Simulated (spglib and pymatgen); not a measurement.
# DyP₃H₆O₆ structure problem

This cell was written in a non-standard basis with a shifted origin.

```
DyP3H6O6
1.0
  -11.24331     4.72812    21.01106
   -1.27353     6.54699    13.66832
    9.29095     0.83476   -15.39608
Dy H O P
2 12 12 6
Direct
  0.05358   0.63162   0.70106
  0.55358   0.13162   0.70106
  0.76588   0.21562   0.70106
  0.79148   0.92482   0.31846
  0.82748   0.36012   0.70106
  0.34128   0.04762   0.70106
  0.55668   0.54222   0.08366
  0.46698   0.98382   0.70106
  0.31568   0.33842   0.08366
  0.38498   0.62412   0.70106
  0.64018   0.27942   0.70106
  0.72218   0.63912   0.70106
  0.27968   0.90312   0.70106
  0.55048   0.72102   0.31846
  0.08398   0.99202   0.25446
  0.11028   0.69382   0.70106
  0.02318   0.27122   0.14766
  0.76498   0.84632   0.70106
  0.46318   0.58502   0.25506
  0.75198   0.12422   0.25506
  0.35518   0.13902   0.14706
  0.34218   0.41692   0.70106
  0.12998   0.71782   0.25446
  0.97718   0.54542   0.14766
  0.64398   0.67822   0.14706
  0.99688   0.56942   0.70106
  0.47028   0.88622   0.70106
  0.90498   0.62452   0.70106
  0.20218   0.63872   0.70106
  0.26188   0.83642   0.70106
  0.63688   0.37702   0.70106
  0.84528   0.42682   0.70106
```

Problem. Determine the space group and list the independent atoms.

Solution. Monoclinic, point group 2/m, Pearson symbol mS64; the primitive cell holds 32 atoms. Sites, in one of the equivalent choices of origin:

Space group C2/m (No. 12); a = 15.2088 Å, b = 5.8167 Å, c = 12.5148 Å, α = 90.00°, β = 122.10°, γ = 90.00°

| atom | site | symmetry | x | y | z |
|---|---|---|---|---|---|
| Dy | 2c | 2/m | 0.5000 | 0.5000 | 0.5000 |
| Dy | 2a | 2/m | 0.0000 | 0.0000 | 0.0000 |
| H | 8j | 1 | 0.2224 | 0.1913 | 0.3795 |
| H | 4i | m | 0.3239 | 0.0000 | 0.1686 |
| H | 4i | m | 0.4976 | 0.0000 | 0.2739 |
| H | 4i | m | 0.2656 | 0.5000 | 0.0866 |
| H | 4i | m | 0.2037 | 0.5000 | 0.2123 |
| P | 4i | m | 0.1557 | 0.0000 | 0.3514 |
| P | 4i | m | 0.4131 | 0.0000 | 0.2917 |
| P | 4i | m | 0.1713 | 0.5000 | 0.0833 |
| O | 4i | m | 0.1189 | 0.0000 | 0.4433 |
| O | 4i | m | 0.0739 | 0.0000 | 0.2114 |
| O | 8j | 1 | 0.1141 | 0.2767 | 0.0230 |
| O | 8j | 1 | 0.4140 | 0.2230 | 0.3556 |

Coordinates from mp-1198016 of the Materials Project (computed, not measured). By spglib and pymatgen, symprec 0.01 Å.
